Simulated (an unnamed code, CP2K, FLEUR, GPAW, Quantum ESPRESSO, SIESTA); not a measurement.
HfNi (P1, 4 atoms in the cell) computed with different codes at matched settings

Self-consistent single point.

```xyz
4
Lattice="1.6009 -4.9169 0.0000 1.6009 4.9169 0.0000 0.0000 0.0000 4.0349" Properties=species:S:1:pos:R:3 pbc="T T T"
Hf     1.5999    -3.5393     3.0068
Hf     1.6138     3.5200     1.0054
Ni     1.5778    -0.8252     3.0502
Ni     1.6122     0.8444     1.0073
```

All programs got the same cell, k-point mesh and kind of occupations (in the unnamed code's words: kpoints.mp_grid.grid = 6 6 5; scf.occupations.method = fermi_dirac; scf.occupations.width = 0.1 eV); potentials, basis and cutoffs are each program's usual ones.

```
code                                                                                                                                      model  pressure (GPa)  largest force (eV/Å)  k-points           cutoff
----------------  -----------------------------------------------------------------------------------------------------------------------------  --------------  --------------------  --------  ---------------
Quantum ESPRESSO                                                                           PBEsol, GBRV 1.5 ultrasoft (PBESOL) pseudopotentials           -2.02                 0.299        92            50 Ry
CP2K                                                                 PBEsol, GPW, DZVP-MOLOPT-SR-GTH basis, GTH-PBE potentials (GTH_POTENTIALS)           -2.29                     –        92      grid 600 Ry
GPAW                                                                                      PBEsol, GPAW PAW datasets PBEsol (made by gpaw-setup)           -1.00                 0.314        92           850 eV
SIESTA            GGA PBEsol, numerical atomic orbitals DZP, PseudoDojo PBEsol standard norm-conserving potentials (rewritten from UPF to PSML)           -6.20                 0.264        96      grid 400 Ry
FLEUR                                                                           PBEsol, all-electron FLAPW (FLEUR), scalar-relativistic valence               –                 0.341        92  Kmax 3.4 1/bohr
unnamed                                                                                                         PBEsol, PAW files made with PBE           -1.85                 0.306        92          default
```

Size of the force on each atom (eV/Å): Sizes of forces hide their directions.

```json
[
 {"code": "Quantum ESPRESSO", "Hf1": "0.178", "Hf2": "0.292", "Ni3": "0.299", "Ni4": "0.260"},
 {"code": "GPAW", "Hf1": "0.169", "Hf2": "0.278", "Ni3": "0.314", "Ni4": "0.265"},
 {"code": "SIESTA", "Hf1": "0.141", "Hf2": "0.205", "Ni3": "0.264", "Ni4": "0.182"},
 {"code": "FLEUR", "Hf1": "0.195", "Hf2": "0.325", "Ni3": "0.341", "Ni4": "0.322"},
 {"code": "unnamed code", "Hf1": "0.171", "Hf2": "0.282", "Ni3": "0.306", "Ni4": "0.274"}
]
```

A dash marks a value that a program does not give, or that is left out as unsure.

The spread over the programs that give each value: pressure within 5.20 GPa; largest force within 0.077 eV/Å.

The starting cell comes from a database of computed structures (which also holds hypothetical and non-ambient phases and stackings), without a prior relaxation at this level. Its atoms were displaced at random from the sites of space group no. 63. On the unnamed code's run: Spin-orbit coupling is off. Spin polarisation is off.

Task: Why do the programs differ, and what cannot be compared?

Result: Differences of this kind can come from the potentials, where these differ, and from what each basis and cutoff leave unconverged. The valence holds different numbers of electrons (Quantum ESPRESSO 60, CP2K 60, GPAW 56, SIESTA 60, FLEUR 84, the unnamed code 88). The zero of total energies and Fermi levels follows the potentials and each program's conventions, so they are not compared here. CP2K and SIESTA use small atom-centred bases, whose incompleteness enters pressures, forces and empty levels differently from a plane-wave cutoff. FLEUR treats all electrons, but the usual bases taken here (sphere radii, linearisation, local orbitals, empty states) were not tested for convergence, so the values are no reference for the others. The unnamed code's pressure is given at a fixed set of plane waves, as the other plane-wave codes print theirs; with its correction for the finite basis it is -1.78 GPa. The programs reduce the same mesh by symmetry to different extents, which changes the work and not the result. In the pressure, SIESTA (by 4.35) lies more than 1 GPa from the median of the plane-wave programs. In the force vectors, SIESTA (by 0.088) lies more than 0.08 eV/Å from the median of the plane-wave programs.

Left out of this page: ABINIT (stopped by limits of time or memory); Elk (not drawn, or without a comparable value).

Keys are those of the unnamed code.
